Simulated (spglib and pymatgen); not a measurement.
A powder of TaV2 is cubic.

Simulated powder pattern, Co Kα, λ = 1.79026 Å (kinematic, ideal powder, no thermal factors, no anomalous dispersion; the 18 strongest lines at most, above 1 %, up to 2θ = 90°):

```
2θ (°)  I/Imax (%)
------  ----------
25.20           34
41.73           83
49.38          100
51.73          8.8
60.50          3.4
66.59          9.2
76.19           32
81.75           32
```

Problem. Index the lines and give the lattice centring and cell parameters.

Solution. With 1/d² = (h² + k² + l²)/a², the values of sin²θ stand in the ratios 3 : 8 : 11 : 12 : 16 : 19 : 24 : 27. Centring F, a = b = c = 7.1078 Å, α = β = γ = 90.00°. Lines: 25.20° (111), 41.73° (220), 49.38° (311), 51.73° (222), 60.50° (400), 66.59° (331), 76.19° (422), 81.75° (511)+(333). The structure behind the pattern has space group Fd-3m, origin choice 1 (No. 227); the lines alone need not fix it.

Structure: Materials Project mp-567276, relaxed with DFT. (spglib and pymatgen; tolerance 0.01 Å.)
